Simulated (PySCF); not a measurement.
Gas-phase reaction: SiH₂Cl + 3 SiCl₃ + 2 HCl ⇌ 4 SiHCl₃

Computed with PySCF and rigid-rotor harmonic-oscillator thermochemistry at 1 bar. † marks an energy on the PBE0/def2-TZVP geometry and frequencies; other levels use their own. CCSD(T) freezes the core. 6-31G* has spherical d functions here. Open shells (unrestricted): SiH₂Cl (multiplicity 2), SiCl₃ (multiplicity 2); the rest are closed-shell singlets. B3LYP is the form with VWN-RPA correlation. SiH₂Cl: computed as isolated molecules; such fragments, hydroxides, amides, oligomers or adducts are transient or little studied in the gas. CCSD(T) isn't extrapolated to the basis-set limit; its ΔH°(298 K) is -804.3 kJ in def2-SVP and -827.0 kJ in def2-TZVPP. The harmonic model lacks anharmonicity and excited electronic states, which grow with temperature; levels with a mode under 35 cm⁻¹ are left out.

ΔH° and ΔS° at 298 K: B3LYP/6-31G* -767 kJ, -340 J/K; B3LYP/def2-TZVP† -768 kJ, -338 J/K; CCSD(T)/def2-SVP† -804 kJ, -338 J/K; HF/6-31G* -706 kJ, -340 J/K; M06-2X/def2-TZVP† -812 kJ, -338 J/K.

Question: With the heat capacities included, give log10 K (1 bar) at 500, 1400, 1600, 1800, 2000 K from B3LYP/6-31G*, B3LYP/def2-TZVP†, CCSD(T)/def2-SVP†, HF/6-31G*, M06-2X/def2-TZVP†.

Answer: 
```tsv
T (K)	B3LYP/6-31G*	B3LYP/def2-TZVP†	CCSD(T)/def2-SVP†	HF/6-31G*	M06-2X/def2-TZVP†
500	62.3	62.5	66.3	55.9	67.2
1400	11.0	11.2	12.6	8.7	12.9
1600	7.5	7.7	8.9	5.5	9.2
1800	4.8	5.0	6.1	3.0	6.3
2000	2.7	2.9	3.8	1.0	4.0
```
